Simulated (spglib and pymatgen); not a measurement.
```
CELL_PARAMETERS angstrom
      0.00000     5.16436     5.16436
      5.16436     0.00000     5.16436
      5.16436     5.16436     0.00000
ATOMIC_POSITIONS crystal
  Rb 0.25000 0.25000 0.25000
  Rb 0.75000 0.75000 0.75000
  Na 0.50000 0.50000 0.50000
  V  0.00000 0.00000 0.00000
  Cl 0.76834 0.23166 0.23166
  Cl 0.23166 0.76834 0.76834
  Cl 0.23166 0.76834 0.23166
  Cl 0.76834 0.23166 0.76834
  Cl 0.23166 0.23166 0.76834
  Cl 0.76834 0.76834 0.23166
```

Problem. Compute the reciprocal basis b1, b2, b3 (a_i·b_j = 2π δ_ij).

Solution. rows in 1/Å:
```
-0.6083   0.6083   0.6083
 0.6083  -0.6083   0.6083
 0.6083   0.6083  -0.6083
```

Zone volume 0.9005 Å⁻³.

Problem. Reduce the Γ-centred 8×8×8 Monkhorst–Pack mesh by symmetry and time reversal: how many points are left?

Solution. 29 of 512.

Problem. Which high-symmetry points and path would a band plot use?

Solution. Several could match; the one computed here: the path of Hinuma et al. (seekpath, lattice type cF2): Γ–X, X–U, K–Γ, Γ–L, L–W, W–X.

```
point      k1      k2      k3
-----  ------  ------  ------
Γ      0.0000  0.0000  0.0000
X      0.5000  0.0000  0.5000
U      0.6250  0.2500  0.6250
K      0.3750  0.3750  0.7500
L      0.5000  0.5000  0.5000
W      0.5000  0.2500  0.7500
```

The structure is the DFT-relaxed one (GGA, GGA+U or r2SCAN) of Materials Project entry mp-1206768. Analysis: spglib and pymatgen, 0.01 Å.
